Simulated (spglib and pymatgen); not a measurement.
This cell was written in a non-standard basis with a shifted origin.

```
CELL_PARAMETERS angstrom
     -1.23870     4.89487    -2.00903
     -3.25762    -2.30402     0.39628
      3.99507    -1.27946     5.11693
ATOMIC_POSITIONS crystal
  Ge 0.18792 0.77293 0.25609
  Ge 0.32988 0.09391 0.75609
  Sc 0.73492 0.04643 0.25609
  Sc 0.78288 0.82041 0.75609
```

Question: What is the symmetry of this crystal? Give space group, standard cell and sites.

Answer: Orthorhombic, point group mmm, Pearson symbol oS8; the primitive cell holds 4 atoms. Sites, in one of the equivalent choices of origin:

Space group Cmcm (No. 63); a = 4.010 Å, b = 10.102 Å, c = 3.775 Å, α = 90.00°, β = 90.00°, γ = 90.00°

```
atom  site  symmetry       x       y       z
----  ----  --------  ------  ------  ------
Sc      4c       m2m  0.0000  0.1370  0.7500
Ge      4c       m2m  0.0000  0.5895  0.2500
```

The structure is the DFT-relaxed one (GGA, GGA+U or r2SCAN) of Materials Project entry mp-9970. By spglib and pymatgen, symprec 0.01 Å.
